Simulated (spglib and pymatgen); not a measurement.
Sr(CuSn)2 in C2/m

Space group C2/m (No. 12); a = 11.3039 Å, b = 4.3119 Å, c = 4.8225 Å, α = 90.00°, β = 108.11°, γ = 90.00°

```
atom  site  symmetry       x       y       z
----  ----  --------  ------  ------  ------
Sr      2a       2/m  0.0000  0.0000  0.0000
Cu      4i         m  0.2408  0.5000  0.1388
Sn      4i         m  0.3548  0.0000  0.4262
```

### Question
Do the factor-group analysis of the Γ-point phonons.

### Answer
Point group 2/m, 5 atoms in the primitive cell, 15 modes. Γ = 4Ag + 2Bg + 3Au + 6Bu. Acoustic: Au + 2Bu. IR active: 2Au + 4Bu. Raman active: 4Ag + 2Bg. Silent: none. (Labels as in phonopy's character tables, standard setting.)

The structure is the DFT-relaxed one (GGA, GGA+U or r2SCAN) of Materials Project entry mp-1068891. By spglib and pymatgen, symprec 0.01 Å.
